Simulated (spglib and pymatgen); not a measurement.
Space group P6₃ (No. 173); a = b = 12.631 Å, c = 5.634 Å, α = β = 90.00°, γ = 120.00°

```tsv
atom	site	symmetry	x	y	z
K	6c	1	0.3379	0.0040	0.1768
Ti	2a	3..	0.0000	0.0000	0.0121
Ti	2b	3..	0.3333	0.6667	0.3556
Ti	2b	3..	0.6667	0.3333	0.4077
Cl	6c	1	0.3039	0.4838	0.1324
Cl	6c	1	0.6399	0.1609	0.1305
Cl	6c	1	0.1808	0.1447	0.2621
```

In the conventional cell, repeated periodically, the Ti atom at (0.3333, 0.6667, 0.3556) of the first cell is replaced by Sc; no atom relaxes.

Which space group has the crystal after this change?

Trigonal, point group 3 (order 3, from 6), Pearson symbol hP30. (No energy is implied.) Sites in one of the equivalent settings:

Space group P3 (No. 143); a = b = 12.6313 Å, c = 5.6335 Å, α = β = 90.00°, γ = 120.00°

```
atom  site  symmetry       x       y       z
----  ----  --------  ------  ------  ------
K       3d         1  0.3379  0.0040  0.1768
K       3d         1  0.0040  0.6661  0.6768
Ti      1a       3..  0.0000  0.0000  0.0121
Ti      1a       3..  0.0000  0.0000  0.5121
Sc      1b       3..  0.3333  0.6667  0.3556
Ti      1c       3..  0.6667  0.3333  0.8556
Ti      1b       3..  0.3333  0.6667  0.9077
Ti      1c       3..  0.6667  0.3333  0.4077
Cl      3d         1  0.4838  0.1799  0.6324
Cl      3d         1  0.3039  0.4838  0.1324
Cl      3d         1  0.1609  0.5210  0.6305
Cl      3d         1  0.6399  0.1609  0.1305
Cl      3d         1  0.0361  0.1808  0.7621
Cl      3d         1  0.1808  0.1447  0.2621
```

Structure: Materials Project mp-568270, relaxed with DFT. By spglib and pymatgen, symprec 0.01 Å.
